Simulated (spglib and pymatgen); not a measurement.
HoSnPt in P-62m

Space group P-62m (No. 189); a = 7.450 Å, b = 7.450 Å, c = 3.999 Å, α = 90.00°, β = 90.00°, γ = 120.00°

```
atom  site  symmetry       x       y       z
----  ----  --------  ------  ------  ------
Ho      3g       m2m  0.4054  0.4054  0.5000
Sn      3f       m2m  0.0000  0.2593  0.0000
Pt      2c      -6..  0.3333  0.6667  0.0000
Pt      1b      -62m  0.0000  0.0000  0.5000
```

List all atoms of the conventional cell.

9 atoms, in fractional coordinates:

```
atom       x       y       z
----  ------  ------  ------
Ho    0.0000  0.5946  0.5000
Ho    0.4054  0.4054  0.5000
Ho    0.5946  0.0000  0.5000
Sn    0.0000  0.2593  0.0000
Sn    0.2593  0.0000  0.0000
Sn    0.7407  0.7407  0.0000
Pt    0.3333  0.6667  0.0000
Pt    0.6667  0.3333  0.0000
Pt    0.0000  0.0000  0.5000
```

Coordinates from mp-30733 of the Materials Project (computed, not measured). (spglib and pymatgen; tolerance 0.01 Å.)
